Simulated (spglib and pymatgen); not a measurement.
Simulated powder pattern, Co Kα, λ = 1.79026 Å (kinematic, ideal powder, no thermal factors, no anomalous dispersion; the 14 strongest lines at most, above 1 %, up to 2θ = 90°):

```csv
2θ (°),I/Imax (%)
14.75,16
20.99,26
21.39,16
24.41,28
26.70,41
27.02,100
29.75,71
31.03,18
33.38,17
34.70,32
36.61,16
38.26,25
42.72,15
53.99,16
```

### Question
To which candidate does the pattern belong?
A) Cs2As2OF10, P2₁/m (No. 11), a = 5.7052 Å, b = 10.9270 Å, c = 9.3913 Å, α = γ = 90.00°, β = 105.29°
B) CsS2(O3F)2, C2/c (No. 15), a = 13.8985 Å, b = 7.9086 Å, c = 9.9102 Å, α = γ = 90.00°, β = 129.12°
C) CsSO3F, P2₁/c (No. 14), a = 7.9082 Å, b = 8.2836 Å, c = 8.2128 Å, α = γ = 90.00°, β = 114.16°
D) Cs2Sb2OF10, P2/c (No. 13), a = 7.5968 Å, b = 5.4652 Å, c = 14.2733 Å, α = γ = 90.00°, β = 100.60°

### Answer
A, Cs2As2OF10, P2₁/m (No. 11), a = 5.7052 Å, b = 10.9270 Å, c = 9.3913 Å, α = γ = 90.00°, β = 105.29°

Other candidates: CsS2(O3F)2, DFT-relaxed, Materials Project mp-1191332; CsSO3F, DFT-relaxed, Materials Project mp-622195; Cs2Sb2OF10, DFT-relaxed, Materials Project mp-572332.

The structure is the DFT-relaxed one (GGA, GGA+U or r2SCAN) of Materials Project entry mp-557115. By spglib and pymatgen, symprec 0.01 Å.
